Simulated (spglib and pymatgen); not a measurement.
**SrSbPt: one structure**

This cell was written in a non-standard basis with a shifted origin.

```xyz
3
Lattice="3.5440 2.4503 -1.3233 -7.6174 -0.5440 1.6195 8.4741 1.6888 2.7947" Properties=species:S:1:pos:R:3 pbc="T T T"
Pt     1.9525     1.2776     2.8534
Sb    -0.5866     1.0963     3.3933
Sr    -3.5541     0.3425     1.7260
```

Question: Determine the space group and list the independent atoms.

Answer: Hexagonal, point group -6m2, Pearson symbol hP3; the primitive cell holds 3 atoms. Sites, in one of the equivalent choices of origin:

Space group P-6m2 (No. 187); a = 4.507 Å, b = 4.507 Å, c = 4.640 Å, α = 90.00°, β = 90.00°, γ = 120.00°

```tsv
atom	site	symmetry	x	y	z
Sr	1a	-6m2	0.0000	0.0000	0.0000
Sb	1f	-6m2	0.6667	0.3333	0.5000
Pt	1d	-6m2	0.3333	0.6667	0.5000
```

The structure is the DFT-relaxed one (GGA, GGA+U or r2SCAN) of Materials Project entry mp-8605. Worked out with spglib and pymatgen to 0.01 Å.
